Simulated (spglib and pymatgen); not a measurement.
```cif
data_Li24Tl24
_chemical_formula_sum 'Li24 Tl24'
_space_group_name_H-M_alt 'Cmce'
_space_group_IT_number 64
_space_group_name_Hall '-C 2ac 2'
_cell_length_a 11.88161
_cell_length_b 11.16571
_cell_length_c 8.17093
_cell_angle_alpha 90.000
_cell_angle_beta 90.000
_cell_angle_gamma 90.000
loop_
_space_group_symop_operation_xyz
  'x, y, z'
  '-x, -y, -z'
  '-x+1/2, -y, z+1/2'
  'x+1/2, y, -z+1/2'
  'x, -y, -z'
  '-x, y, z'
  '-x+1/2, y, -z+1/2'
  'x+1/2, -y, z+1/2'
  'x+1/2, y+1/2, z'
  '-x+1/2, -y+1/2, -z'
  '-x, -y+1/2, z+1/2'
  'x, y+1/2, -z+1/2'
  'x+1/2, -y+1/2, -z'
  '-x+1/2, y+1/2, z'
  '-x, y+1/2, -z+1/2'
  'x, -y+1/2, z+1/2'
loop_
_atom_site_label
_atom_site_type_symbol
_atom_site_symmetry_multiplicity
_atom_site_Wyckoff_symbol
_atom_site_fract_x
_atom_site_fract_y
_atom_site_fract_z
_atom_site_occupancy
Li1 Li 8 e 0.25000 0.14963 0.25000 1
Li2 Li 8 d 0.15596 0.00000 0.00000 1
Li3 Li 8 f 0.00000 0.31738 0.39397 1
Tl1 Tl 16 g 0.14944 0.35872 0.09301 1
Tl2 Tl 8 f 0.00000 0.08839 0.23961 1
```

Task: Decompose the zone-centre vibrations into irreducible representations and say which are IR or Raman active.

Result: Point group mmm, 24 atoms in the primitive cell, 72 modes. Γ = 9Ag + 9B1g + 8B2g + 10B3g + 7Au + 11B1u + 10B2u + 8B3u. Acoustic: B1u + B2u + B3u. IR active: 10B1u + 9B2u + 7B3u. Raman active: 9Ag + 9B1g + 8B2g + 10B3g. Silent: 7Au. (Labels as in phonopy's character tables, standard setting.)

Coordinates from mp-1237690 of the Materials Project (computed, not measured). Analysis: spglib and pymatgen, 0.01 Å.
